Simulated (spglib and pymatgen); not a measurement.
A powder of CoPPd is tetragonal.

Simulated powder pattern, Cu Kα, λ = 1.54184 Å (kinematic, ideal powder, no thermal factors, no anomalous dispersion; the 18 strongest lines at most, above 1 %, up to 2θ = 90°):

| 2θ (°) | I/Imax (%) |
|---|---|
| 29.27 | 23 |
| 30.86 | 4.3 |
| 35.37 | 21 |
| 38.74 | 100 |
| 40.00 | 71 |
| 47.05 | 9.8 |
| 47.64 | 19 |
| 50.88 | 48 |
| 53.91 | 24 |
| 59.79 | 5.7 |
| 66.61 | 29 |
| 71.81 | 10 |
| 74.82 | 14 |
| 75.58 | 15 |
| 77.29 | 16 |
| 83.40 | 4.1 |
| 87.60 | 17 |
| 88.40 | 6.9 |

Question: Assign Miller indices and find the cell.

Answer: Centring P, a = b = 3.5890 Å, c = 5.7942 Å, α = β = γ = 90.00°. Lines: 29.27° (101), 30.86° (002), 35.37° (110), 38.74° (111), 40.00° (102), 47.05° (003), 47.64° (112), 50.88° (200), 53.91° (103), 59.79° (211), 66.61° (212), 71.81° (203), 74.82° (220), 75.58° (114), 77.29° (213), 83.40° (005), 87.60° (311), 88.40° (302). The structure behind the pattern has space group P4/nmm, origin choice 1 (No. 129); the lines alone need not fix it.

Structure: Materials Project mp-1018673, relaxed with DFT. (spglib and pymatgen; tolerance 0.01 Å.)
